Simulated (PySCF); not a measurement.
# Computed properties of C₂H₄BF₃, SMILES CBC(F)(F)F

C2H4BF3, SMILES CBC(F)(F)F. Geometry optimised at r2SCAN-D4/def2-SVP. The structure was generated by enumeration, and PubChem lists no compound with its InChIKey, so it may never have been made. One conformer was computed; it need not be the lowest. All values are computed for the isolated molecule unless a solvent is named; none is compared with measurement here.

**Structure.** All 24 harmonic modes at r2SCAN-D4/def2-SVP (PySCF) are real, so it is a minimum. With heavy atoms numbered as in [BH:1]([C:2]([F:3])([F:4])[F:5])[CH3:7], the shortest bond between them is C2–F4 at 1.349 Å and the longest B1–C2 at 1.601 Å.

**Vibrations.** The strongest infrared lines (harmonic, unscaled, degenerate partners summed) lie at 1095 cm⁻¹ (220 km/mol, C 70 %, F 27 %), 1123 cm⁻¹ (217 km/mol, C 37 %, H 27 %, B 20 %, F 16 %), 1174 cm⁻¹ (175 km/mol, C 59 %, H 20 %, F 15 %). The softest mode is at 34 cm⁻¹ and the zero-point energy is 39.3 kcal/mol.

**Electronic structure.** HF/def2-TZVP (PySCF) places the frontier levels at -13.58 and 1.72 eV, a gap of 15.30 eV, and gives a dipole moment of 2.77 D and a mean polarisability of 36.5 bohr³. PBE/def2-TZVP (PySCF) at the same geometry gives -7.95 and -2.98 eV, so its gap is 10.33 eV narrower. An orbital gap is neither the optical nor the fundamental gap.

**Excitations.** TDDFT-B3LYP/def2-SVPD (PySCF) has S1 at 5.82 eV (213 nm, f = 0.000, dark); the most intense of the 10 singlets computed lies at 8.43 eV (f = 0.13). T1 (TDA) is at 5.21 eV. TDDFT-PBE/def2-SVPD (PySCF) puts S1 at 5.25 eV. No vertical singlet excitation falls in the visible range (under 3.1 eV).

**NMR.** GIAO shifts at PBE0/pcSseg-1 (PySCF) (non-relativistic, atoms alike by connectivity averaged): ¹³C from 16.9 to 135.9 ppm against TMS; ¹H from 1.7 to 7.2 ppm against TMS; ¹⁹F at -93.5 ppm against CFCl3; ¹¹B at 66.3 ppm against BF3.
